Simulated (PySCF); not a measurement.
isopropanol (C3H8O), SMILES CC(C)O. Atoms are numbered in the order given.

```xyz
12

C     -1.0759     0.9297    -0.1854
C      0.0048    -0.1435    -0.3358
C      1.3932     0.3748     0.0195
O     -0.2465    -1.2545     0.5223
H     -0.8834     1.7990    -0.8471
H     -1.1158     1.2872     0.8641
H     -2.0774     0.5278    -0.4493
H      0.0211    -0.4771    -1.4061
H      1.4090     0.7312     1.0700
H      2.1417    -0.4358    -0.0778
H      1.6886     1.2117    -0.6433
H     -1.1446    -1.5742     0.3211
```

Coordinates come from a PBE-D3(BJ)/def2-SVP optimisation. The values are those of a single conformer.

The numbers are results of PySCF with HF/def2-TZVP, not measurements.

ESP charges are fitted to the potential on shells at 1.4 to 2.0 van der Waals radii. Atomic charges (e):

```json
[
 {"atom": "C1", "ESP fit": "-0.61", "meta-Löwdin": "-0.28", "Mulliken": "-0.35", "Löwdin": "-0.28", "IAO": "-0.37"},
 {"atom": "C2", "ESP fit": "0.73", "meta-Löwdin": "0.21", "Mulliken": "0.20", "Löwdin": "-0.38", "IAO": "0.18"},
 {"atom": "C3", "ESP fit": "-0.54", "meta-Löwdin": "-0.27", "Mulliken": "-0.30", "Löwdin": "-0.27", "IAO": "-0.35"},
 {"atom": "O4", "ESP fit": "-0.73", "meta-Löwdin": "-0.58", "Mulliken": "-0.54", "Löwdin": "-0.06", "IAO": "-0.60"},
 {"atom": "H5", "ESP fit": "0.14", "meta-Löwdin": "0.09", "Mulliken": "0.10", "Löwdin": "0.12", "IAO": "0.12"},
 {"atom": "H6", "ESP fit": "0.15", "meta-Löwdin": "0.09", "Mulliken": "0.11", "Löwdin": "0.12", "IAO": "0.12"},
 {"atom": "H7", "ESP fit": "0.12", "meta-Löwdin": "0.08", "Mulliken": "0.09", "Löwdin": "0.11", "IAO": "0.11"},
 {"atom": "H8", "ESP fit": "-0.08", "meta-Löwdin": "0.06", "Mulliken": "0.05", "Löwdin": "0.12", "IAO": "0.09"},
 {"atom": "H9", "ESP fit": "0.15", "meta-Löwdin": "0.09", "Mulliken": "0.10", "Löwdin": "0.12", "IAO": "0.12"},
 {"atom": "H10", "ESP fit": "0.14", "meta-Löwdin": "0.10", "Mulliken": "0.11", "Löwdin": "0.12", "IAO": "0.13"},
 {"atom": "H11", "ESP fit": "0.11", "meta-Löwdin": "0.09", "Mulliken": "0.09", "Löwdin": "0.11", "IAO": "0.11"},
 {"atom": "H12", "ESP fit": "0.40", "meta-Löwdin": "0.33", "Mulliken": "0.32", "Löwdin": "0.18", "IAO": "0.35"}
]
```

Task: Give the Mayer and Wiberg (Löwdin basis) orders of the bonds. (An estimate is asked for; the answer gives what the named calculation found.)

Result: 
| bond | Mayer | Wiberg |
|---|---|---|
| C1–C2 | 0.98 | 1.24 |
| C2–C3 | 0.98 | 1.24 |
| C2–O4 | 0.94 | 1.50 |
| C1–H5 | 0.98 | 0.91 |
| C1–H6 | 0.98 | 0.91 |
| C1–H7 | 0.98 | 0.91 |
| C2–H8 | 0.99 | 0.84 |
| C3–H9 | 0.98 | 0.91 |
| C3–H10 | 0.98 | 0.91 |
| C3–H11 | 0.98 | 0.91 |
| O4–H12 | 0.89 | 1.02 |
